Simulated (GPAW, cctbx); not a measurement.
# By hand: from a DFT structure factor to an extinction distance in CsSrF3

CsSrF3, Pm-3m (no. 221), a = 4.8013 Å, b = 4.8013 Å, c = 4.8013 Å, α = 90.00°, β = 90.00°, γ = 90.00°.

```
atom  mult.    x    y    z
 Cs1      1    0    0    0
 Sr1      1  1/2  1/2  1/2
  F1      3    0  1/2  1/2
```

The structure was built from the perovskite structure type, with a starting volume within about 10 % of a database entry's, and then relaxed; it need not be the stable form.

A DFT run (GPAW, PBE, 550 eV, 4×4×4 k-points, Fermi–Dirac width 0.05 eV) gives the static X-ray structure factor of 111 as 36.209 e for the conventional cell; superposed free atoms give 35.401 e. **Problem.** Find the Fourier component V of the crystal potential and the two-beam extinction distance at 300 kV in both cases.

## 1. Geometry

The cell volume is Ω = 110.68 Å³ and d(111) = 2.7720 Å, so g = 1/d = 0.3608 Å⁻¹.

## 2. The nuclei

Electrons feel nuclei as well as electrons, so the nuclear charges are summed with the same phases.

Phase sums Σ exp(2πi h·x), turned so that the total is real and positive: Cs +1.000, Sr -1.000, F +3.000. Then F_Z = 55 × (+1.000) + 38 × (-1.000) + 9 × (+3.000) = 44.00 e. The electron term has the same sign for this reflection.

## 3. Mott–Bethe

Poisson's equation, term by term, gives V = (e/4πε₀)(F_Z − F)/(πΩg²), with e/4πε₀ = 14.3996 V Å.

The prefactor is 14.3996 × 2.7720²/(π × 110.68) = 0.31820 V per electron. Free atoms: (44.00 − 35.401) × 0.31820 = 2.736 V. Crystal: (44.00 − 36.209) × 0.31820 = 2.479 V. F changes by +2.28 % and V by -9.4 %: the same 0.81 e is measured against F_Z − F = 8.6 e in place of F = 35.4 e.

## 4. Extinction distance

In the two-beam case ξ = 1/(λU) with U = 2γm₀eV/h², that is ξ = 150.41 V Å²/(γλV).

At 300 kV, λ = 0.01969 Å and γ = 1.5871. Free atoms: ξ = 1759 Å. Crystal: ξ = 1942 Å. The thickness fringes go as sin²(πt/ξ), so the two patterns slip by a quarter of a period when t|1/ξ₁ − 1/ξ₀| = 1/4, at t ≈ 468 nm. Thermal motion, absorption and many-beam coupling, left out here, change a real pattern.

## 5. Answer

V(111) is 2.48 V against 2.74 V, and ξ is 1942 against 1759 Å. Limits: static atoms, two beams.

What the underlying runs cost (CsSrF3), on shared hosts:

| program | run | level | atoms | k-mesh | cutoff | hardware | wall time |
| --- | --- | --- | --- | --- | --- | --- | --- |
| GPAW | relaxation | PBE | 5 | 3×3×3 | 900 eV | 4 MPI ranks of Arm Neoverse V1 | 19 s |
| GPAW | SCF and density | PBE | 5 | 4×4×4 | 550 eV | 4 MPI ranks of Arm Neoverse V1 | 8.7 s |
| cctbx | structure factors | – | – | – | – | 1 thread of Arm Neoverse V1 | 0.31 s |

Each time is that of one step. Some steps read the files of earlier runs, which need not all be listed here.

[Outputs are excerpts: Python notices, other lines and further rows are left out; steps that failed or that the build refused (PBEsol, TPSS) are not shown.]

[Logs are printed without paths, hosts, clocks, repeated set-up lines and the standing remarks that a program may print on its own settings, such as how far it seeks lower states.]
